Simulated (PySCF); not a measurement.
Gas-phase reaction: B₂H₆ + 4 Cl → 2 BCl₂ + 6 H

Method: PySCF energies plus ideal-gas RRHO corrections (1 bar). † marks an energy on the PBE0/def2-TZVP geometry and frequencies. MP2 freezes the core. Open shells (unrestricted): Cl (multiplicity 2, electronic degeneracy 6), BCl₂ (multiplicity 2), H (multiplicity 2); the rest are closed-shell singlets. Spin-orbit splitting is ignored; it lowers the true energy and changes the entropy of Cl. B3LYP is the form with VWN-RPA correlation. MP2 isn't extrapolated to the basis-set limit; its ΔH°(298 K) is 592.0 kJ in def2-SVP and 608.0 kJ in def2-TZVPP. The harmonic model lacks anharmonicity and excited electronic states, which grow with temperature; levels with a mode under 35 cm⁻¹ are left out.

ΔH° and ΔS° at 298 K: B3LYP/def2-TZVP† 747 kJ, 323 J/K; BLYP/def2-TZVP† 709 kJ, 323 J/K; MP2/def2-TZVPP† 608 kJ, 323 J/K; PBE0/def2-SVP† 629 kJ, 323 J/K; ωB97M-V/def2-TZVP† 705 kJ, 323 J/K.

Question: With the heat capacities included, give log10 K (1 bar) at 800, 1400, 1600, 1800, 2000 K from B3LYP/def2-TZVP†, BLYP/def2-TZVP†, MP2/def2-TZVPP†, PBE0/def2-SVP†, ωB97M-V/def2-TZVP†.

Answer: 
```csv
T (K),B3LYP/def2-TZVP†,BLYP/def2-TZVP†,MP2/def2-TZVPP†,PBE0/def2-SVP†,ωB97M-V/def2-TZVP†
800,-30.7,-28.2,-21.6,-23.0,-27.9
1400,-8.9,-7.5,-3.7,-4.5,-7.3
1600,-5.2,-4.0,-0.7,-1.4,-3.8
1800,-2.4,-1.3,1.6,1.0,-1.2
2000,-0.1,0.9,3.5,3.0,1.0
```
